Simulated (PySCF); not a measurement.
SiBr3, SMILES Br[Si](Br)Br, multiplicity 2.

Coordinates come from a r2SCAN-D4/def2-SVP optimisation.

All values below come from PySCF with TDA-LC-ωPBE/def2-SVPD.

Vertical excitations; the highest root listed may be one member of a degenerate set. 

Problem. Estimate the UV-visible absorptions. (An estimate is asked for; the answer gives what the named calculation found.)

Solution. 
```csv
state,energy (eV),λ (nm),f,main pairs
root 1,4.27,291,0.000,β HOMO→LUMO 94 %
root 2,4.56,272,0.002,β HOMO−1→LUMO (degenerate set)
root 3,4.56,272,0.002,β HOMO−2→LUMO (degenerate set)
root 4,4.69,265,0.005,α HOMO→LUMO 89 %
root 5,4.96,250,0.004,"α HOMO→LUMO+2, β HOMO−3→LUMO (degenerate set)"
root 6,4.96,250,0.004,"α HOMO→LUMO+1, β HOMO−4→LUMO (degenerate set)"
root 7,5.25,236,0.090,"α HOMO→LUMO+2, β HOMO−3→LUMO (degenerate set)"
root 8,5.25,236,0.090,"α HOMO→LUMO+1, β HOMO−4→LUMO (degenerate set)"
root 9,5.59,222,0.026,β HOMO−5→LUMO 84 %
root 10,6.35,195,0.000,"α HOMO−1→LUMO 60 %, β HOMO→LUMO+1 22 %"
```
Unrestricted roots are not spin-pure.
